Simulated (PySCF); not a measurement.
Gas-phase reaction: C2H4O (ethylene oxide) + CH3CO (acetyl) = COOH + C3H6 (propylene)

Method: PySCF energies plus ideal-gas RRHO corrections (1 bar). The comparison is the NASA 1993 polynomial table, which mixes measured and estimated data. After a fit of one offset per element over all species, the range-separated, M06-2X, PBE0/def2-QZVP and CCSD(T)/def2-TZVPP enthalpies, where run, lie to one side of the table for COOH (+33 kJ/mol): a fault of the table's entry, another state or a shared error of the levels is possible; this was not checked at source. 6-31G* has spherical d functions here. Open shells (unrestricted): CH3CO (acetyl) (multiplicity 2), COOH (multiplicity 2); the rest are closed-shell singlets. B3LYP is the form with VWN-RPA correlation. For this reaction the table lies outside the span of B3LYP, CCSD(T), M06-2X, MP2, PBE0, r2SCAN, ωB97M-V, ωB97X-V in their largest bases here; which side is off was not settled. The table's entry may be an old estimate for C2H4O (ethylene oxide), CH3CO (acetyl), COOH (not checked at source).

HF/6-31G* gives ΔH°(298 K) = -89.3 kJ.

Q: What does B3LYP/6-31G* give, and where does the table lie?

A: B3LYP/6-31G*: -77.5 kJ. Table: -118.0 kJ.
